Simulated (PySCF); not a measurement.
Gas-phase reaction: GeS + 4 O = GeO + SO3

Computed with PySCF and rigid-rotor harmonic-oscillator thermochemistry at 1 bar. † marks an energy on the PBE0/def2-TZVP geometry and frequencies; other levels use their own. CCSD(T) freezes the core. 6-31G* has spherical d functions here. Open shells (unrestricted): O (multiplicity 3); the rest are closed-shell singlets. Spin-orbit splitting is ignored; it lowers the true energy and changes the entropy of O. B3LYP is the form with VWN-RPA correlation. Ge: all electrons, no relativistic terms. CCSD(T) isn't extrapolated to the basis-set limit. Warning, large T1 diagnostic: GeO (CCSD(T)/def2-TZVPP†).

PBE/def2-TZVP† gives ΔH°(298 K) = -1666 kJ.

What do CCSD(T)/def2-TZVPP†, B3LYP/6-31G*, LDA/def2-TZVP† give?

CCSD(T)/def2-TZVPP†: -1434 kJ; B3LYP/6-31G*: -1325 kJ; LDA/def2-TZVP†: -2032 kJ. For scale, ΔH°(298 K) is -1666 kJ at this level, -1511 kJ at ωB97M-V/def2-TZVP†, and runs from -2996 to -356 kJ over the 20 levels computed.
